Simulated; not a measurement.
Bond stretch in CH5N, SMILES CN. The C1–H7 bond (C1 also carries H, H, N; H7 carries nothing else) is varied alone, starting from the PBE0/def2-TZVP optimised geometry.

- RKS-PBE0 = restricted PBE0/cc-pVTZ
- MRCISD+Q = unnamed code with FIC MRCISD+Q on CASSCF(2,2)/cc-pVTZ, frozen core

Energies relative to the lowest point of each curve near equilibrium, in kcal/mol:

```csv
R / Å,RKS-PBE0
0.88,26.4
0.97,7.2
1.19,3.1
1.35,16.1
1.48,29.7
1.63,45.9
1.83,66.2
2.16,94.2
2.37,108.2
2.69,125.0
3.31,145.7
3.85,155.7
```

**Question.** Predict the corresponding MRCISD+Q column.

**Answer.** 0.88: 26.2; 0.97: 7.1; 1.19: 3.1; 1.35: 16.0; 1.48: 29.3; 1.63: 44.8; 1.83: 63.4; 2.16: 86.5; 2.37: 96.1; 2.69: 104.9; 3.31: 110.8; 3.85: 111.9 (kcal/mol).

The restricted form behind RKS-PBE0 keeps the bonding electrons paired and can't separate into open-shell fragments.
